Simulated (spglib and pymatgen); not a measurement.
```yaml
crystal:
  lattice:
    - [2.41670, 1.39528, 5.18851]
    - [-2.41670, 1.39528, 5.18851]
    - [0.00000, -2.79056, 5.18851]
  atoms:
    - { symbol: Mn, position: [0.00000, 0.00000, 0.00000] }
    - { symbol: Sn, position: [0.50000, 0.50000, 0.50000] }
    - { symbol: B, position: [0.24457, 0.24457, 0.24457] }
    - { symbol: B, position: [0.75543, 0.75543, 0.75543] }
    - { symbol: O, position: [0.25791, 0.95323, 0.52651] }
    - { symbol: O, position: [0.74209, 0.04677, 0.47349] }
    - { symbol: O, position: [0.95323, 0.52651, 0.25791] }
    - { symbol: O, position: [0.04677, 0.47349, 0.74209] }
    - { symbol: O, position: [0.52651, 0.25791, 0.95323] }
    - { symbol: O, position: [0.47349, 0.74209, 0.04677] }
```

Question: Determine the space group and list the independent atoms.

Answer: Trigonal, point group -3, Pearson symbol hR10; the primitive cell holds 10 atoms. Sites, in one of the equivalent choices of origin:

Space group R-3, hexagonal axes (No. 148); a = 4.833 Å, b = 4.833 Å, c = 15.566 Å, α = 90.00°, β = 90.00°, γ = 120.00°

| atom | site | symmetry | x | y | z |
|---|---|---|---|---|---|
| Mn | 3a | -3. | 0.0000 | 0.0000 | 0.0000 |
| Sn | 3b | -3. | 0.0000 | 0.0000 | 0.5000 |
| B | 6c | 3. | 0.0000 | 0.0000 | 0.2446 |
| O | 18f | 1 | 0.0120 | 0.2927 | 0.2459 |

The structure is the DFT-relaxed one (GGA, GGA+U or r2SCAN) of Materials Project entry mp-22213. By spglib and pymatgen, symprec 0.01 Å.
